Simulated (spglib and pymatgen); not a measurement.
Space group I4/mmm (No. 139); a = 3.870 Å, b = 3.870 Å, c = 9.877 Å, α = 90.00°, β = 90.00°, γ = 90.00°

| atom | site | symmetry | x | y | z |
|---|---|---|---|---|---|
| Ca | 2a | 4/mmm | 0.0000 | 0.0000 | 0.0000 |
| Co | 4d | -4m2 | 0.0000 | 0.5000 | 0.2500 |
| Si | 4e | 4mm | 0.0000 | 0.0000 | 0.3662 |

Describe the stacking of atomic layers parallel to (100) and the surface mesh of an ideal cut.

Surface mesh 3.870 Å × 9.877 Å, angle 90.0°, area 38.22 Å². The stacking repeats (up to a lateral shift) every 1.935 Å. Layers (atoms within 0.1 Å grouped), per mesh:

| layer | height (Å) | atoms | gap to next (Å) |
|---|---|---|---|
| 1 | 0.00 | Ca Co2 Si2 | 1.94 |

Coordinates from mp-1070152 of the Materials Project (computed, not measured). By spglib and pymatgen, symprec 0.01 Å.
